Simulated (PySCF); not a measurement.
Constitutional and geometric isomers with formula C2H5B. Gas-phase values, no solvent. One relaxed conformer stands for each flexible species; it need not be the lowest. Strings in code marks are SMILES.

The four lowest singlet excitations (Tamm–Dancoff). The numbers are results of PySCF 2.14.0 with PBE-D3(BJ)/def2-TZVP // B3LYP-D3(BJ)/def2-TZVP, not measurements. Excitations are Tamm–Dancoff values on a coarser integration grid. The basis has no diffuse functions, so Rydberg states are missing or too high.

```tsv
state	energy (eV)	wavelength (nm)	oscillator strength
S1	3.44	360	0.000
S2	5.15	241	0.030
S3	6.55	189	0.064
S4	6.87	180	0.194
```

Question: Say which member gives these states.
A. `BC=C`
B. `[H]/B=C/C`
C. `B1CC1`
D. `C=BC`

Answer: D, `C=BC`
